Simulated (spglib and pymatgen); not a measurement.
Space group Pmmn, origin choice 1 (No. 59); a = 4.3437 Å, b = 5.4994 Å, c = 4.9825 Å, α = β = γ = 90.00°

```tsv
atom	site	symmetry	x	y	z
Cu	2b	mm2	0.5000	0.0000	0.2967
Cu	4e	m..	0.0000	0.2483	0.1488
Sb	2a	mm2	0.0000	0.0000	0.6600
```

Problem. Expand the sites to the full conventional cell.

Solution. 8 atoms, in fractional coordinates:

```csv
atom,x,y,z
Cu,0.0000,0.5000,0.7033
Cu,0.5000,0.0000,0.2967
Cu,0.0000,0.2483,0.1488
Cu,0.0000,0.7517,0.1488
Cu,0.5000,0.2517,0.8512
Cu,0.5000,0.7483,0.8512
Sb,0.0000,0.0000,0.6600
Sb,0.5000,0.5000,0.3400
```

The structure is the DFT-relaxed one (GGA, GGA+U or r2SCAN) of Materials Project entry mp-20900. Analysis: spglib and pymatgen, 0.01 Å.
